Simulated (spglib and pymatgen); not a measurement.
This cell was written in a non-standard basis with a shifted origin.

```cif
data_Co4Dy4I2
_chemical_formula_sum 'Co4 Dy4 I2'
_space_group_name_H-M_alt 'P 1'
_space_group_IT_number 1
_cell_length_a 3.97609
_cell_length_b 3.97609
_cell_length_c 18.25083
_cell_angle_alpha 70.926
_cell_angle_beta 90.000
_cell_angle_gamma 120.000
loop_
_space_group_symop_operation_xyz
  'x, y, z'
loop_
_atom_site_label
_atom_site_type_symbol
_atom_site_fract_x
_atom_site_fract_y
_atom_site_fract_z
_atom_site_occupancy
Co1 Co 0.29032 0.56498 0.54617 1
Co2 Co 0.96510 0.91455 0.53805 1
Co3 Co 0.45698 0.89831 0.04617 1
Co4 Co 0.79844 0.58122 0.03805 1
Dy1 Dy 0.52330 0.03094 0.64652 1
Dy2 Dy 0.23212 0.44858 0.93770 1
Dy3 Dy 0.73212 0.44858 0.43770 1
Dy4 Dy 0.02330 0.03094 0.14652 1
I1 I 0.54438 0.07310 0.29211 1
I2 I 0.71104 0.40643 0.79211 1
```

Question: Find the space group, the conventional cell and the occupied Wyckoff positions.

Answer: Hexagonal, point group 6/mmm, Pearson symbol hP10; the primitive cell holds 10 atoms. Sites, in one of the equivalent choices of origin:

Space group P6₃/mmc (No. 194); a = b = 3.976 Å, c = 16.902 Å, α = β = 90.00°, γ = 120.00°

```
atom  site  symmetry       x       y       z
----  ----  --------  ------  ------  ------
Dy      4e       3m.  0.0000  0.0000  0.1044
Co      4f       3m.  0.6667  0.3333  0.0041
I       2c      -6m2  0.3333  0.6667  0.2500
```

The structure is the DFT-relaxed one (GGA, GGA+U or r2SCAN) of Materials Project entry mp-1206614. Worked out with spglib and pymatgen to 0.01 Å.
